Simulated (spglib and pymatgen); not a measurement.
Total pair distribution g(r) of the ideal crystal, all pairs weighted alike, broadened by a Gaussian of σ = 0.08 Å:

```
r (Å) | g(r)
      2.5 |  0.00
      2.6 |  0.01
      2.7 | # 0.29
      2.8 | ######## 1.95
      2.9 | ########### 2.74
      3.0 | ### 0.81
      3.1 |  0.05
      3.2 |  0.00
      3.3 |  0.00
      3.4 |  0.00
      3.5 |  0.00
      3.6 |  0.00
      3.7 |  0.00
      3.8 |  0.01
      3.9 | # 0.37
      4.0 | ########### 2.78
      4.1 | ########################### 6.98
      4.2 | ############################## 7.66
      4.3 | ############### 3.74
      4.4 | ### 0.69
      4.5 |  0.03
      4.6 |  0.00
      4.7 |  0.00
      4.8 |  0.00
      4.9 |  0.05
      5.0 | ## 0.56
      5.1 | ##### 1.23
      5.2 | ## 0.57
      5.3 |  0.06
      5.4 |  0.00
      5.5 |  0.00
      5.6 |  0.06
      5.7 | ## 0.42
      5.8 | ##### 1.38
      5.9 | ######### 2.22
      6.0 | #### 1.14
```

Problem. Which structure gives this pair distribution?
A. CsSrI3, Cmcm (No. 63), a = 4.8806 Å, b = 16.2584 Å, c = 12.3293 Å, α = β = γ = 90.00°
B. Cs2ZrI6, Fm-3m (No. 225), a = b = c = 11.7859 Å, α = β = γ = 90.00°
C. CsSnI3, P4/mbm (No. 127), a = b = 8.6604 Å, c = 6.3612 Å, α = β = γ = 90.00°

Solution. B, Cs2ZrI6, Fm-3m (No. 225), a = b = c = 11.7859 Å, α = β = γ = 90.00°

Other candidates: CsSnI3, DFT-relaxed, Materials Project mp-616378; CsSrI3, DFT-relaxed, Materials Project mp-1080232.

Coordinates from mp-1206511 of the Materials Project (computed, not measured). By spglib and pymatgen, symprec 0.01 Å.
